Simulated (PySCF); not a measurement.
Gas-phase reaction: 2 NH₃ + SiH₂(NH₂)₂ = Si(NH₂)₄ + 4 H

Energies from PySCF, thermal terms from the rigid-rotor harmonic-oscillator model, ideal gas at 1 bar. † marks an energy on the PBE0/def2-TZVP geometry and frequencies; other levels use their own. MP2 freezes the core. 6-31G* has spherical d functions here. Open shells (unrestricted): H (multiplicity 2); the rest are closed-shell singlets. SiH₂(NH₂)₂, Si(NH₂)₄: computed as isolated molecules; such fragments, hydroxides, amides, oligomers or adducts are transient or little studied in the gas. MP2 isn't extrapolated to the basis-set limit.

| level | ΔH°(298 K), kJ |
|---|---|
| BLYP/def2-TZVP† | (withheld) |
| HF/6-31G* | (withheld) |
| M06-2X/def2-TZVP† | 706 |
| MP2/def2-SVP† | 665 |
| PBE/def2-SVP | 711 |
| PBE0/def2-SVP† | 708 |
| LDA/def2-TZVP† | (withheld) |
| ωB97M-V/def2-TZVP† | 727 |
| ωB97X-V/def2-TZVP† | (withheld) |

### Question
Fill in the missing entries.

### Answer

- BLYP/def2-TZVP†, ΔH°(298 K), kJ: 762
- HF/6-31G*, ΔH°(298 K), kJ: 539
- LDA/def2-TZVP†, ΔH°(298 K), kJ: 763
- ωB97X-V/def2-TZVP†, ΔH°(298 K), kJ: 727
